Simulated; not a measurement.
# Li2HgTe2 (built on the sites of a database entry of K2HgO2): a soft mode frozen in, part 2 of 2

Aim: this structure of Li2HgTe2 (built on the sites of a database entry of K2HgO2) is to be tested for unstable modes, and one is followed downhill.

DFT LDA, scalar-relativistic, plane waves, PAW.

So far. Step 4 (The mode frozen in, largest atomic shift 0.6 Å): The run ends at a pressure of -0.91 GPa, with forces up to 0.17 eV/Å. Step 5 (Energy along the mode, all amplitudes (two of the runs …): The lowest of the steps tried is the last one, at 0.6 Å, 19.3 meV/atom below the parent; the bottom of the well need not coincide with a step.

The structure was built from a prototype and need not be the compound's stable phase.

### Step 6. Relaxing from the distorted cell

Starting from the lowest point found, all atoms and the cell are let go, so that strain and other modes of the same symmetry can join in.

File input.yaml:

```yaml
crystal:
  lattice:
    - [-2.0546133287, 2.0546133287, 8.2513960859]
    - [2.0546133287, -2.0546133287, 8.2513960859]
    - [2.0546133287, 2.0546133287, -8.2513960859]
  atoms:
    - { symbol: Li, position: [0.3350533855, 0.1890405101, -0.1460128754] }
    - { symbol: Li, position: [0.6649466145, 0.8109594899, 0.1460128754] }
    - { symbol: Hg, position: [0.0, 0.0, 0.0] }
    - { symbol: Te, position: [0.1569708864, 0.288229202, 0.1312583157] }
    - { symbol: Te, position: [0.8430291136, 0.711770798, -0.1312583157] }
kpoints:
  mp_grid: { grid: [12, 12, 12] }
hamiltonian:
  xc: lda
scf:
  occupations: { method: gaussian, width: 0.01 }
output:
  forces: true
  stress: true
  eigenvalues: true
relax:
  adjacent_minimum: "off"
  f_tol: 0.002
  max_steps: 120
  cell: { stress_tol: 0.03 }
```

Started as:

```bash
> dft run input.yaml --threads 8 --pin off --max-ram 14336MiB --backend cpu --events-out ev --progress --plain --runs-dir out
```

Numbers of over 12 decimals in the logs are rounded to 6 here.

The log of the run:

```text
[...]
Crystal: 5 atoms, lattice volume = 139.331 Å³
Basis set: ecut = 420 eV, 2727 PW (Γ), FFT grids on a1+a3, a2+a3, a3
Bands: 35, of which v1, the nominal top of the filled ones, is band 29 counted from 1 (28 counted from 0)
Symmetry: 4 space group operations
[...]
k-points: 476 of 1728
[...]
SCF iter   1: F=—  HF=-27582.693648 eV  |F-HF|=—  |Δ(HF+E_count)|=         —  Δρ=4.40e-3  dr2=1.49e-2  ethr=1.77e-3  ⟨swp⟩=7.7  Hψ=72867  notcnv=0
[...]
SCF iter   7: F=-27582.681383 eV  HF=-27582.681383 eV  |F-HF|=3.65e-9  |Δ(HF+E_count)|=   7.63e-8  Δρ=4.18e-6  dr2=3.15e-8  ethr=1.72e-10  ⟨swp⟩=10.1  Hψ=72992  notcnv=0
SCF 1 converged in 7 iterations: F = -27582.681383 eV  dr2 = 3.15e-8
[...]
relax step   1: F+E_penalty+E_count = -27582.68138271 eV  Δ(F+E_penalty+E_count) = +0.000e0 eV  max|allowed force component| = 1.527e-1 eV/Å  Δτ_max = 0.0000 Å  P = -0.908 GPa  Ω = 139.331 Å³  (7 SCF iters, dr2 threshold 1.00e-7 eV, accepted)
Crystal: 5 atoms, lattice volume = 133.831 Å³
Basis set: ecut = 420 eV, 2611 PW (Γ), FFT grids on a1+a3, a2+a3, a3
[...]
iter 1 solved again at ethr=3.15e-4 eV; its pass at ethr=3.10e-3 eV (dr2=1.83e-1 eV) is discarded
[...]
SCF iter   6: F=-27582.749157 eV  HF=-27582.749157 eV  |F-HF|=4.91e-8  |Δ(HF+E_count)|=   8.72e-7  Δρ=1.19e-5  dr2=2.40e-7  ethr=8.62e-10  ⟨swp⟩=10.2  Hψ=79348  notcnv=0
SCF 2 converged in 6 iterations: F = -27582.749157 eV  dr2 = 2.40e-7
relax step   2: F+E_penalty+E_count = -27582.74915716 eV  Δ(F+E_penalty+E_count) = -6.777e-2 eV  max|allowed force component| = 1.062e-1 eV/Å  Δτ_max = 0.1173 Å  P = +0.423 GPa  Ω = 133.831 Å³  energy of the carried Pulay correction = +8.415e-4 eV  (6 SCF iters, dr2 threshold 5.00e-7 eV, accepted)
Crystal: 5 atoms, lattice volume = 133.002 Å³
Basis set: ecut = 420 eV, 2599 PW (Γ), FFT grids on a1+a3, a2+a3, a3
[...]
SCF iter   6: F=-27582.797741 eV  HF=-27582.797741 eV  |F-HF|=8.43e-8  |Δ(HF+E_count)|=   4.85e-7  Δρ=1.34e-5  dr2=2.75e-7  ethr=8.62e-10  ⟨swp⟩=7.0  Hψ=79707  notcnv=0
SCF 3 converged in 6 iterations: F = -27582.797741 eV  dr2 = 2.75e-7
relax step   3: F+E_penalty+E_count = -27582.79774106 eV  Δ(F+E_penalty+E_count) = -4.858e-2 eV  max|allowed force component| = 6.118e-2 eV/Å  Δτ_max = 0.0743 Å  P = +0.261 GPa  Ω = 133.002 Å³  energy of the carried Pulay correction = +9.727e-4 eV  (6 SCF iters, dr2 threshold 5.00e-7 eV, accepted)
[...]
relax step   4: F+E_penalty+E_count = -27582.86796126 eV  Δ(F+E_penalty+E_count) = -7.022e-2 eV  max|allowed force component| = 1.196e-1 eV/Å  Δτ_max = 0.1088 Å  P = -0.355 GPa  Ω = 131.012 Å³  energy of the carried Pulay correction = +1.293e-3 eV  (6 SCF iters, dr2 threshold 5.00e-7 eV, accepted)
[...]
relax step   5: F+E_penalty+E_count = -27582.91179359 eV  Δ(F+E_penalty+E_count) = -4.383e-2 eV  max|allowed force component| = 3.894e-2 eV/Å  Δτ_max = 0.0862 Å  P = +0.120 GPa  Ω = 126.907 Å³  energy of the carried Pulay correction = +1.977e-3 eV  (6 SCF iters, dr2 threshold 5.00e-7 eV, accepted)
[...]
relax step   6: F+E_penalty+E_count = -27582.91523027 eV  Δ(F+E_penalty+E_count) = -3.437e-3 eV  max|allowed force component| = 2.851e-2 eV/Å  Δτ_max = 0.0398 Å  P = +0.032 GPa  Ω = 127.295 Å³  energy of the carried Pulay correction = +1.911e-3 eV  (5 SCF iters, dr2 threshold 3.39e-7 eV, accepted)
[...]
relax step   7: F+E_penalty+E_count = -27582.91616581 eV  Δ(F+E_penalty+E_count) = -9.355e-4 eV  max|allowed force component| = 3.248e-2 eV/Å  Δτ_max = 0.0359 Å  P = -0.065 GPa  Ω = 126.405 Å³  energy of the carried Pulay correction = +2.063e-3 eV  (5 SCF iters, dr2 threshold 3.09e-7 eV, accepted)
[...]
relax step   8: F+E_penalty+E_count = -27582.91681338 eV  Δ(F+E_penalty+E_count) = -6.476e-4 eV  max|allowed force component| = 9.117e-3 eV/Å  Δτ_max = 0.0207 Å  P = +0.007 GPa  Ω = 126.777 Å³  energy of the carried Pulay correction = +2.000e-3 eV  (5 SCF iters, dr2 threshold 2.03e-7 eV, accepted)
[...]
relax step   9: F+E_penalty+E_count = -27582.91687165 eV  Δ(F+E_penalty+E_count) = -5.828e-5 eV  max|allowed force component| = 1.229e-3 eV/Å  Δτ_max = 0.0040 Å  P = +0.010 GPa  Ω = 126.679 Å³  energy of the carried Pulay correction = +2.016e-3 eV  (5 SCF iters, dr2 threshold 5.19e-9 eV, accepted)
[...]
SCF iter   6: F=-27582.916359 eV  HF=-27582.916359 eV  |F-HF|=7.28e-12  |Δ(HF+E_count)|=  2.18e-11  Δρ=3.20e-8  dr2=1.83e-12  ethr=1.00e-12  ⟨swp⟩=6.0  Hψ=67983  notcnv=0
SCF 10 converged in 6 iterations: F = -27582.916359 eV  dr2 = 1.83e-12
relax step  10: F+E_penalty+E_count = -27582.91635937 eV  Δ(F+E_penalty+E_count) = +5.123e-4 eV  max|allowed force component| = 1.327e-3 eV/Å  Δτ_max = 0.0000 Å  P = +0.001 GPa  Ω = 126.679 Å³  stress off target by 1.18e-2 GPa  SCF on the basis re-selected at this cell (its energy is not comparable with the rows above)  (6 SCF iters)
basis re-selected at this cell: Δ(F+E_penalty+E_count) = +5.123e-4 eV, ΔP = -0.008 GPa vs the last step (what re-selecting the basis moved, of the pressure what is left beyond the Pulay correction that the steps carried, after the strain that the cell walked since its last selection, with what the two solves' SCF thresholds leave and, on support functions, any second-order correction that the steps lacked; it is no measure of the basis error at this ecutwfc). The dense FFT grid was sized anew with the basis: this SCF ran on 30×30×54 points, the steps before it on 30×30×60, so part of this shift can come from that change (see relax.cell in the input reference). [rest of the remark cut]
SCF converged after 6 iterations
Free energy (F): -27582.916359 eV
[...]
Internal energy: -27582.916359 eV  (E = F + TS)
E sigma→0 (E₀):  -27582.916359 eV
Fermi energy:    7.521773 eV
[...]
--- Forces (eV/Å), atoms counted from 1 ---
  atom   1  Li    -0.00043215     0.00000000     0.00088363
  atom   2  Li     0.00043215     0.00000000    -0.00088363
  atom   3  Hg     0.00000000     0.00000000     0.00000000
  atom   4  Te    -0.00132675     0.00000000     0.00091819
  atom   5  Te     0.00132675     0.00000000    -0.00091819
  max |Σ_I F_I| component: 0.00e0 eV/Å
--- Stress (GPa, compression-positive) ---
        0.004131       0.000000       0.009421
        0.000000      -0.000011       0.000000
        0.009421       0.000000       0.000134
  P = ⅓ Tr σ = 0.0014 GPa (0.014 kbar)
--- Band table (eV; the first three rows and the last of 476) ---
  k-point 0: bands = [... 25 lower, 6.0784, 6.2612, 6.4860, 6.5009, 8.2180, 9.9922, 11.3942, 11.5566, ... 2 higher]
  k-point 1: bands = [... 25 lower, 5.7428, 6.1937, 6.2909, 6.6404, 8.3906, 10.1020, 11.6041, 11.7960, ... 2 higher]
  k-point 2: bands = [... 25 lower, 5.2518, 5.7253, 5.9297, 6.5052, 8.6563, 10.6140, 11.0415, 12.3553, ... 2 higher]
  k-point 475: bands = [... 25 lower, 5.5721, 6.2775, 6.5498, 7.1376, 9.7821, 10.0516, 10.9971, 11.9650, ... 2 higher]
--- Relaxed structure (9 steps of the walk, 9 accepted, 1 SCFs on fresh bases) ---
  F+E_penalty+E_count = -27582.91635937 eV   max|allowed force component| = 1.327e-3 eV/Å   (the final SCF, on the basis selected at the relaxed cell)
  cell:  # Å, volume = 126.6787 Å³
    - [-1.021118, 2.104161, 7.294621]
    - [3.035274, -2.104161, 7.796150]
    - [1.021118, 2.104161, -7.294621]
  atoms:
    - { symbol: Li, position: [0.327714, 0.121824, -0.205890] }
    - { symbol: Li, position: [0.672286, 0.878176, 0.205890] }
    - { symbol: Hg, position: [1.2614036155223028e-19, -8.87027489592436e-19, -1.0131678511446664e-18] }
    - { symbol: Te, position: [0.149810, 0.361298, 0.211489] }
    - { symbol: Te, position: [0.850190, 0.638702, -0.211489] }
```

Elapsed: 2.3 min, on 8 threads of Arm Neoverse V2, shared host; peak memory 1.8 GiB.

The steps of the relaxation:

| step | energy less that of the first step (eV) | largest force component (eV/Å) | pressure (GPa) | volume (Å³) |
| --- | --- | --- | --- | --- |
| 1 | 0.0000 | 0.1527 | -0.91 | 139.33 |
| 2 | -0.0678 | 0.1062 | 0.42 | 133.83 |
| 3 | -0.1164 | 0.0612 | 0.26 | 133.00 |
| 4 | -0.1866 | 0.1196 | -0.35 | 131.01 |
| 5 | -0.2304 | 0.0389 | 0.12 | 126.91 |
| 6 | -0.2338 | 0.0285 | 0.03 | 127.30 |
| 7 | -0.2348 | 0.0325 | -0.06 | 126.40 |
| 8 | -0.2354 | 0.0091 | 0.01 | 126.78 |
| 9 | -0.2355 | 0.0012 | 0.01 | 126.68 |
| 10* | -0.2350 | 0.0013 | 0.00 | 126.68 |

Relaxation steps marked * repeat the geometry before them on a plane-wave basis chosen anew for their cell, so energy and pressure can jump there.

The run keeps the 4 symmetry operations that it works with, so distortions that break them were not tested.

| cell as run | before | after | change |
| --- | --- | --- | --- |
| a (Å) | 8.748 | 7.660 | -12.4 % |
| b (Å) | 8.748 | 8.627 | -1.4 % |
| c (Å) | 8.748 | 7.660 | -12.4 % |
| α (°) | 152.83 | 151.72 | -0.7 % |
| β (°) | 152.83 | 148.11 | -3.1 % |
| γ (°) | 38.80 | 41.70 | +7.5 % |
| volume (Å³/atom) | 27.87 | 25.34 | -9.1 % |

The atoms that moved most (Å, as changes of fractional coordinates times the final cell):

| atom | dx | dy | dz | length |
| --- | --- | --- | --- | --- |
| Te4 | 0.311 | 0.000 | -0.068 | 0.318 |
| Te5 | -0.311 | 0.000 | 0.068 | 0.318 |
| Li2 | 0.258 | 0.000 | 0.141 | 0.294 |
| Li1 | -0.258 | 0.000 | -0.141 | 0.294 |

Final coordinates:

```cif
data_structure
_symmetry_space_group_name_H-M 'P 1'
_symmetry_Int_Tables_number 1
_cell_length_a 7.6604
_cell_length_b 8.6267
_cell_length_c 7.6604
_cell_angle_alpha 151.723
_cell_angle_beta 148.114
_cell_angle_gamma 41.697
_cell_volume 126.68
loop_
_atom_site_label
_atom_site_type_symbol
_atom_site_fract_x
_atom_site_fract_y
_atom_site_fract_z
_atom_site_occupancy
Li1 Li 0.32771 0.12182 0.79411 1
Li2 Li 0.67229 0.87818 0.20589 1
Hg3 Hg 0.00000 0.00000 0.00000 1
Te4 Te 0.14981 0.36130 0.21149 1
Te5 Te 0.85019 0.63870 0.78851 1
```

This step gave:

```yaml
pressure: 0.001418 GPa
gap_on_the_k_mesh: 0.1399 eV
volume_per_atom: 25.34 Å³
```

The distorted start has space group C2/m; the relaxation ends in C2/m.

### Step 7. The new phase in its own primitive cell

The relaxed structure is symmetrised, reduced to its primitive cell and relaxed tightly, as its phonons need.

File input.yaml:

```yaml
crystal:
  lattice:
    - [7.3657436002, -2.1041605849, 0.0]
    - [7.3657436002, 2.1041605849, 0.0]
    - [-0.065654522, 0.0, 4.0867510776]
  atoms:
    - { symbol: Li, position: [0.6722857693, 0.6722857693, 0.8781757752] }
    - { symbol: Li, position: [0.3277142307, 0.3277142307, 0.1218242248] }
    - { symbol: Hg, position: [0.0, 0.0, 0.0] }
    - { symbol: Te, position: [0.8501903005, 0.8501903005, 0.6387016186] }
    - { symbol: Te, position: [0.1498096995, 0.1498096995, 0.3612983814] }
kpoints:
  mp_grid: { grid: [8, 8, 8] }
hamiltonian:
  xc: lda
scf:
  occupations: { method: gaussian, width: 0.01 }
output:
  forces: true
  stress: true
  eigenvalues: true
relax:
  adjacent_minimum: "off"
  f_tol: 0.001
  max_steps: 60
  cell: { stress_tol: 0.01 }
```

The log of the run:

```text
[...]
Crystal: 5 atoms, lattice volume = 126.679 Å³
Basis set: ecut = 420 eV, 2469 PW (Γ)
Bands: 35, of which v1, the nominal top of the filled ones, is band 29 counted from 1 (28 counted from 0)
Symmetry: 4 space group operations
[...]
k-points: 150 of 512
[...]
cell:  # Å, volume = 126.7047 Å³
    - [7.363836, -2.104785, 0.00143842]
    - [7.363836, 2.104785, 0.00143842]
    - [-0.064839, 0.0, 4.087422]
  atoms:
    - { symbol: Li, position: [0.672208, 0.672208, 0.878226] }
    - { symbol: Li, position: [0.327792, 0.327792, 0.121774] }
    - { symbol: Hg, position: [0, 0, 0] }
    - { symbol: Te, position: [0.850187, 0.850187, 0.638847] }
    - { symbol: Te, position: [0.149813, 0.149813, 0.361153] }
[key lines of the parts left out:]
SCF converged after 6 iterations
Free energy (F): -27582.915793 eV
Fermi energy:    7.518733 eV
P = ⅓ Tr σ = 0.0003 GPa (0.003 kbar)
```

Elapsed: 15 s, on 8 threads; peak memory 0.91 GiB; 1.9 min of CPU time.

Little changed from the start: no atom moved by 0.005 Å and no cell edge by 0.1 %.

This step gave:

* pressure: 2.88e-4 GPa
* gap on the k-mesh: 0.1428 eV
* direct gap on mesh: 0.4138 eV

The largest force component left is 0.42 meV/Å and the pressure is 0.000 GPa, within the tolerances set. The cell now holds 25.34 Å³/atom.

### Step 8. Modes of the new phase, k-mesh 8×8×8

A relaxed structure may still be a saddle point, so its zone-centre modes are computed. No field response is asked.

File input.yaml:

```yaml
crystal:
  lattice:
    - [7.3638357186, -2.1047847239, 0.0014384178]
    - [7.3638357186, 2.1047847239, 0.0014384178]
    - [-0.0648394357, 0.0, 4.087421972]
  atoms:
    - { symbol: Li, position: [0.6722080806, 0.6722080806, 0.8782262251] }
    - { symbol: Li, position: [0.3277919194, 0.3277919194, 0.1217737749] }
    - { symbol: Hg, position: [0.0, 0.0, 0.0] }
    - { symbol: Te, position: [0.8501871314, 0.8501871314, 0.6388471184] }
    - { symbol: Te, position: [0.1498128686, 0.1498128686, 0.3611528816] }
kpoints:
  mp_grid: { grid: [8, 8, 8] }
hamiltonian:
  xc: lda
scf:
  occupations: { method: gaussian, width: 0.01 }
output:
  eigenvalues: true
phonons:
  method: dfpt
```

The log of the run:

```text
[...]
Crystal: 5 atoms, lattice volume = 126.705 Å³
Basis set: ecut = 420 eV, 2469 PW (Γ), exchange–correlation on 108×108×60 points (8 copies of the dense FFT grid, shifted against one another)
Bands: 35, of which v1, the nominal top of the filled ones, is band 29 counted from 1 (28 counted from 0)
Symmetry: 4 space group operations
k-points: 150 of 512 (irreducible under 2 space group operations, time reversal used)
[...]
SCF iter   1: F=—  HF=-27582.929200 eV  |F-HF|=—  |Δ(HF+E_count)|=         —  Δρ=4.62e-3  dr2=1.39e-2  ethr=1.77e-3  ⟨swp⟩=7.6  Hψ=23055  notcnv=0
[...]
SCF iter  10: F=-27582.915793 eV  HF=-27582.915793 eV  |F-HF|=0.00e0  |Δ(HF+E_count)|=  1.46e-11  Δρ=7.17e-8  dr2=9.71e-12  ethr=1.00e-12  ⟨swp⟩=10.3  Hψ=30928  notcnv=0
SCF 1 converged in 10 iterations: F = -27582.915793 eV  dr2 = 9.71e-12
[...]
SCF converged after 10 iterations
Free energy (F): -27582.915793 eV
[...]
Internal energy: -27582.915793 eV  (E = F + TS)
E sigma→0 (E₀):  -27582.915793 eV
Fermi energy:    7.518733 eV
[...]
--- Band table (eV; the first three rows and the last of 150) ---
  k-point 0: bands = [... 25 lower, 6.0764, 6.2599, 6.4831, 6.4970, 8.2165, 9.9886, 11.3908, 11.5531, ... 2 higher]
  k-point 1: bands = [... 25 lower, 5.7436, 6.0536, 6.5053, 6.6107, 8.5300, 10.1174, 11.6212, 11.6425, ... 2 higher]
  k-point 2: bands = [... 25 lower, 4.7941, 6.0428, 6.2450, 6.9122, 8.8358, 10.3125, 11.7195, 11.8137, ... 2 higher]
  k-point 149: bands = [... 25 lower, 5.3255, 5.9960, 6.7660, 7.1763, 7.5901, 8.7478, 10.9832, 11.2915, ... 2 higher]
[...]
ASR residual: 4.530e-5 → 0.000e0 eV/Å²; symmetrization residual: 1.754e-6 eV/Å²
  ASR residual per site (eV/Å²): 1.42e-5 1.42e-5 4.53e-5 3.45e-5 3.45e-5
[...]
```

The job ended after 1.7 min (8 threads; peak memory 2.3 GiB; 13 min of CPU time).

Numbers from this step:

```yaml
sum_rule_residual_before_enforcement: 4.53e-5 eV/Å²
point_group: 2/m
highest_optical_mode_at_the_zone_centre_no_lo_to_term: 264.1 cm⁻¹
lowest_optical_zone_centre_mode: 20.97 cm⁻¹
```

Without the LO-TO term. Patterns of degenerate modes are one choice out of their space. The modes at Γ (shares of kinetic energy by element, %):

| mode | frequency (cm⁻¹) | symmetry | Li % | Hg % | Te % |
| --- | --- | --- | --- | --- | --- |
| 1 | 0.0 | acoustic | 3 | 43 | 54 |
| 2 | 0.0 | acoustic | 3 | 43 | 54 |
| 3 | 0.0 | acoustic | 3 | 43 | 54 |
| 4 | 21.0 | Bu | 5 | 56 | 39 |
| 5 | 21.5 | Bg | 3 | 0 | 97 |
| 6 | 38.8 | Au | 2 | 57 | 41 |
| 7 | 72.9 | Ag | 2 | 0 | 98 |
| 8 | 132.9 | Ag | 9 | 0 | 91 |
| 9 | 150.6 | Bu | 93 | 3 | 4 |
| 10 | 170.1 | Ag | 90 | 0 | 10 |
| 11 | 192.5 | Bu | 0 | 55 | 45 |
| 12 | 199.3 | Au | 95 | 0 | 5 |
| 13 | 221.6 | Bg | 97 | 0 | 3 |
| 14 | 263.9 | Bu | 96 | 1 | 3 |
| 15 | 264.1 | Ag | 98 | 0 | 2 |

Displacements in mode 4 (21.0 cm⁻¹), the largest set to 1:
```
Li1 -0.09  0.00 -1.00
Li2 -0.09  0.00 -1.00
Hg3 -0.43  0.00  0.75
Te4  0.34  0.00 -0.53
Te5  0.34  0.00 -0.53
```

Displacements in mode 10 (170.1 cm⁻¹), the largest set to 1:
```
Li1 -0.45  0.00 -1.00
Li2  0.45  0.00  1.00
Hg3  0.00  0.00  0.00
Te4 -0.05  0.00 -0.07
Te5  0.05  0.00  0.07
```

Before it was imposed, the acoustic sum rule was missed by 4.5e-5 eV/Å². Small misses are needed for a sound result but don't prove that mesh and cutoff are converged. The lowest optical mode is real, 21.0 cm⁻¹.

### Step 9. Outcome

```yaml
unstable_mode_of_the_parent: q = (0, 0, 0), 42i cm⁻¹
depth_at_the_lowest_point_sampled: 19.3 meV/atom
largest_atomic_shift_at_that_point: 0.6 Å
space_group_reached_within_0p01_a: C2/m
energy_gained_over_the_parent_first_relaxation_on_the_mesh_of_the_frozen_mode: 66.3 meV/atom
volume_per_atom_phase_reached: 25.3 Å³
gap_on_the_k_mesh_phase_reached: 0.143 eV
lowest_optical_zone_centre_mode_phase_reached: 21.0 cm⁻¹
highest_optical_mode_at_the_zone_centre_no_lo_to_term_phase_reached: 264 cm⁻¹
```

Along this mode the structure falls into C2/m, 66.3 meV/atom below the parent. At the parent's cell the well is 19.35 meV/atom deep on the steps tried, with its lowest point at a shift of 0.6 Å. That is the last step tried, so the steps alone don't bracket the bottom of the well. Relaxing atoms and cell changes the gain by +47.00 meV/atom against the lowest step (energies at zero smearing). Most of the total comes from this relaxation. The new phase has no imaginary mode at the zone centre of its cell; other wavevectors were not checked. Each path keeps the symmetry of its pattern, so a lower phase may lie along a pattern not tried. Spin-orbit coupling is left out, which can matter for the heavy elements here. The starting cell was built on a prototype and not taken from a measurement, so the phase need not exist.

[Logs are printed without paths, hosts, clocks, repeated set-up lines and the standing remarks that a program may print on its own settings, such as how far it seeks lower states.]

[Hosts, paths, dates, database ids (printed as entryN), source tags and the programs' standing remarks are cut or masked in the printed files.]
